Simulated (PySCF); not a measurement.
Gas-phase reaction: Al2H6 + 2 NH3 → 2 AlH3.NH3

Computed with PySCF and rigid-rotor harmonic-oscillator thermochemistry at 1 bar. † marks an energy on the PBE0/def2-TZVP geometry and frequencies; other levels use their own. MP2 freezes the core. 6-31G* has spherical d functions here. All species are closed-shell singlets. B3LYP is the form with VWN-RPA correlation. Adducts (AlH3.NH3) have no counterpoise correction, and HF, PBE, BLYP, B3LYP and PBE0 lack dispersion. Al2H6, AlH3.NH3: computed as isolated molecules; such fragments, hydroxides, amides, oligomers or adducts are transient or little studied in the gas. MP2 isn't extrapolated to the basis-set limit.

```
level               ΔH°(298 K), kJ
------------------  --------------
B3LYP/def2-TZVP†               -82
HF/6-31G*                      [?]
MP2/def2-SVP†                  [?]
PBE/def2-SVP                   [?]
PBE/def2-TZVP†                 [?]
PBE0/def2-SVP†                -125
r2SCAN/def2-TZVP†              -87
ωB97M-V/def2-TZVP†             -95
```

### Question
Fill in the missing entries.

### Answer

- HF/6-31G*, ΔH°(298 K), kJ: -126
- MP2/def2-SVP†, ΔH°(298 K), kJ: -131
- PBE/def2-SVP, ΔH°(298 K), kJ: -121
- PBE/def2-TZVP†, ΔH°(298 K), kJ: -77
